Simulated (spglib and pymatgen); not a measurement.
Space group I4₁/a, origin choice 1 (No. 88); a = 4.895 Å, b = 4.895 Å, c = 11.393 Å, α = 90.00°, β = 90.00°, γ = 90.00°

| atom | site | symmetry | x | y | z |
|---|---|---|---|---|---|
| Yb | 4b | -4.. | 0.0000 | 0.0000 | 0.5000 |
| P | 4a | -4.. | 0.0000 | 0.0000 | 0.0000 |
| O | 16f | 1 | 0.2427 | 0.1127 | 0.0730 |

List the strongest reflections for neutron radiation (λ = 1.5401 Å).

Simulated powder pattern, neutron, λ = 1.5401 Å (kinematic, ideal powder, no thermal factors, coherent scattering alone; the 30 strongest lines at most, above 1 %, up to 2θ = 90°):

```json
[
 {"2θ (°)": "30.18", "d (Å)": "2.958", "I/Imax (%)": "100", "hkl": "(112)"},
 {"2θ (°)": "31.37", "d (Å)": "2.848", "I/Imax (%)": "9.4", "hkl": "(004)"},
 {"2θ (°)": "36.68", "d (Å)": "2.448", "I/Imax (%)": "6.5", "hkl": "(200)"},
 {"2θ (°)": "40.05", "d (Å)": "2.249", "I/Imax (%)": "20", "hkl": "(202)"},
 {"2θ (°)": "40.99", "d (Å)": "2.199", "I/Imax (%)": "37", "hkl": "(114)"},
 {"2θ (°)": "41.98", "d (Å)": "2.150", "I/Imax (%)": "59", "hkl": "(121)+(211)"},
 {"2θ (°)": "43.77", "d (Å)": "2.066", "I/Imax (%)": "30", "hkl": "(105)"},
 {"2θ (°)": "47.91", "d (Å)": "1.897", "I/Imax (%)": "55", "hkl": "(213)+(123)"},
 {"2θ (°)": "49.02", "d (Å)": "1.856", "I/Imax (%)": "52", "hkl": "(204)"},
 {"2θ (°)": "52.84", "d (Å)": "1.731", "I/Imax (%)": "11", "hkl": "(220)"},
 {"2θ (°)": "55.10", "d (Å)": "1.665", "I/Imax (%)": "30", "hkl": "(116)"},
 {"2θ (°)": "56.95", "d (Å)": "1.615", "I/Imax (%)": "7.5", "hkl": "(301)"},
 {"2θ (°)": "59.81", "d (Å)": "1.544", "I/Imax (%)": "14", "hkl": "(107)"},
 {"2θ (°)": "61.81", "d (Å)": "1.499", "I/Imax (%)": "7.7", "hkl": "(303)"},
 {"2θ (°)": "62.06", "d (Å)": "1.494", "I/Imax (%)": "69", "hkl": "(312)+(132)"},
 {"2θ (°)": "62.75", "d (Å)": "1.479", "I/Imax (%)": "30", "hkl": "(224)"},
 {"2θ (°)": "69.67", "d (Å)": "1.348", "I/Imax (%)": "20", "hkl": "(231)+(321)"},
 {"2θ (°)": "71.56", "d (Å)": "1.317", "I/Imax (%)": "4.2", "hkl": "(118)"},
 {"2θ (°)": "72.25", "d (Å)": "1.306", "I/Imax (%)": "7.3", "hkl": "(127)+(217)"},
 {"2θ (°)": "74.07", "d (Å)": "1.278", "I/Imax (%)": "4.3", "hkl": "(233)+(323)"},
 {"2θ (°)": "77.45", "d (Å)": "1.231", "I/Imax (%)": "44", "hkl": "(208)"},
 {"2θ (°)": "77.99", "d (Å)": "1.224", "I/Imax (%)": "10", "hkl": "(400)"},
 {"2θ (°)": "79.85", "d (Å)": "1.200", "I/Imax (%)": "78", "hkl": "(136)+(316)"},
 {"2θ (°)": "80.12", "d (Å)": "1.196", "I/Imax (%)": "20", "hkl": "(402)"},
 {"2θ (°)": "82.63", "d (Å)": "1.166", "I/Imax (%)": "16", "hkl": "(325)+(235)"},
 {"2θ (°)": "85.84", "d (Å)": "1.131", "I/Imax (%)": "20", "hkl": "(332)"},
 {"2θ (°)": "86.45", "d (Å)": "1.124", "I/Imax (%)": "18", "hkl": "(404)"},
 {"2θ (°)": "88.89", "d (Å)": "1.100", "I/Imax (%)": "24", "hkl": "(228)"},
 {"2θ (°)": "89.28", "d (Å)": "1.096", "I/Imax (%)": "20", "hkl": "(219)+(129)"},
 {"2θ (°)": "89.42", "d (Å)": "1.095", "I/Imax (%)": "53", "hkl": "(420)+(240)"}
]
```

The structure is the DFT-relaxed one (GGA, GGA+U or r2SCAN) of Materials Project entry mp-12523. Analysis: spglib and pymatgen, 0.01 Å.
